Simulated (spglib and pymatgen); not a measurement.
Input:

```yaml
crystal:
  lattice:
    - [-2.37662, 2.37662, 8.26896]
    - [2.37662, -2.37662, 8.26896]
    - [2.37662, 2.37662, -8.26896]
  atoms:
    - { symbol: Ca, position: [0.33728, 0.33728, 0.00000] }
    - { symbol: Ca, position: [0.66272, 0.66272, 0.00000] }
    - { symbol: Ca, position: [0.50000, 0.00000, 0.50000] }
    - { symbol: Ca, position: [0.00000, 0.50000, 0.50000] }
    - { symbol: Bi, position: [0.14076, 0.14076, 0.00000] }
    - { symbol: Bi, position: [0.85924, 0.85924, 0.00000] }
    - { symbol: O, position: [0.50000, 0.50000, 0.00000] }
```

**Question.** Find the space group, the conventional cell and the occupied Wyckoff positions.

**Answer.** Tetragonal, point group 4/mmm, Pearson symbol tI14; the primitive cell holds 7 atoms. Sites, in one of the equivalent choices of origin:

Space group I4/mmm (No. 139); a = b = 4.753 Å, c = 16.538 Å, α = β = γ = 90.00°

| atom | site | symmetry | x | y | z |
|---|---|---|---|---|---|
| Ca | 4e | 4mm | 0.0000 | 0.0000 | 0.3373 |
| Ca | 4c | mmm. | 0.0000 | 0.5000 | 0.0000 |
| Bi | 4e | 4mm | 0.0000 | 0.0000 | 0.1408 |
| O | 2b | 4/mmm | 0.0000 | 0.0000 | 0.5000 |

Coordinates from mp-551873 of the Materials Project (computed, not measured). Analysis: spglib and pymatgen, 0.01 Å.
